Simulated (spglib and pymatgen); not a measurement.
## K2PH3SeO8: one structure

The cell below is in an arbitrary setting: basis, origin, orientation and order of atoms are not standard.

```xyz
30
Lattice="1.3054 7.6028 7.5558 6.0903 7.6028 -7.5558 0.0000 7.6028 0.0000" Properties=species:S:1:pos:R:3 pbc="T T T"
H      2.4679     9.7910    -2.4586
H      3.9637     5.8877    -3.5225
H      0.9185     2.2916     0.2554
H      5.5131    13.5939    -6.2365
H      5.4963    10.3468    -4.0605
H      2.4512     5.4353    -0.2826
K      4.2048    15.9166     2.0982
K      1.1596     7.4683     5.8761
K      5.1670    11.3230    -1.0480
K      2.1218    12.0620     2.7299
O      4.7438    10.9960     1.8020
O      2.2649     3.1986    -2.5078
O      0.5942     2.5714    -0.6974
O      2.6729     6.8472    -0.2017
O      3.6393     5.6079    -4.4753
O      5.3101    12.5835    -6.2856
O      5.3319    11.3982    -4.0234
O      1.4262     9.5059     1.6101
O      5.6525     7.5102    -6.3159
O      2.6073     8.2720    -2.5380
O      1.6282     7.1680     3.0359
O      2.2867    11.9867    -0.2456
O      5.7181    16.5378    -3.9796
O      4.6733    16.2169    -0.7420
O      1.6986    12.3889     5.5799
O      4.4714    13.8790    -2.1677
P      4.3837    11.9844    -5.1409
P      1.3385     3.7977    -1.3631
Se     0.5772     8.2529     2.3551
Se     3.6224     7.5292    -1.4227
```

Task: Reduce this cell to its standard setting and name the space group.

Result: Monoclinic, point group m, Pearson symbol mP30; the primitive cell holds 30 atoms. Sites, in one of the equivalent choices of origin:

Space group Pc (No. 7); a = 7.3957 Å, b = 7.6028 Å, c = 9.7047 Å, α = γ = 90.00°, β = 128.87°

```tsv
atom	site	symmetry	x	y	z
K	2a	1	0.9991	0.0556	0.4988
K	2a	1	0.7863	0.4514	0.0824
H	2a	1	0.3539	0.2635	0.2549
H	2a	1	0.2676	0.2499	0.8957
H	2a	1	0.5025	0.6770	0.1837
P	2a	1	0.2343	0.4616	0.0407
Se	2a	1	0.5366	0.0476	0.5328
O	2a	1	0.4843	0.5387	0.1886
O	2a	1	0.5413	0.1373	0.6944
O	2a	1	0.2778	0.0501	0.8852
O	2a	1	0.2348	0.6172	0.3892
O	2a	1	0.2062	0.3003	0.1288
O	2a	1	0.5702	0.2124	0.4342
O	2a	1	0.7529	0.0951	0.1229
O	2a	1	0.0397	0.4084	0.4596
```

Structure: Materials Project mp-1211877, relaxed with DFT. Worked out with spglib and pymatgen to 0.01 Å.
